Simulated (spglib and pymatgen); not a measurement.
## CsMgPO4 in Pnma

Space group Pnma (No. 62); a = 9.0612 Å, b = 5.5936 Å, c = 9.8996 Å, α = 90.00°, β = 90.00°, γ = 90.00°

```tsv
atom	site	symmetry	x	y	z
Cs	4c	.m.	0.0019	0.7500	0.1955
Mg	4c	.m.	0.3232	0.2500	0.0813
P	4c	.m.	0.2054	0.2500	0.4150
O	4c	.m.	0.0354	0.2500	0.4148
O	8d	1	0.2648	0.0245	0.4895
O	4c	.m.	0.2638	0.2500	0.2685
```

### Question
Decompose the zone-centre vibrations into irreducible representations and say which are IR or Raman active.

### Answer
Point group mmm, 28 atoms in the primitive cell, 84 modes. Γ = 13Ag + 8B1g + 13B2g + 8B3g + 8Au + 13B1u + 8B2u + 13B3u. Acoustic: B1u + B2u + B3u. IR active: 12B1u + 7B2u + 12B3u. Raman active: 13Ag + 8B1g + 13B2g + 8B3g. Silent: 8Au. (Labels as in phonopy's character tables, standard setting.)

The structure is the DFT-relaxed one (GGA, GGA+U or r2SCAN) of Materials Project entry mp-18329. Analysis: spglib and pymatgen, 0.01 Å.
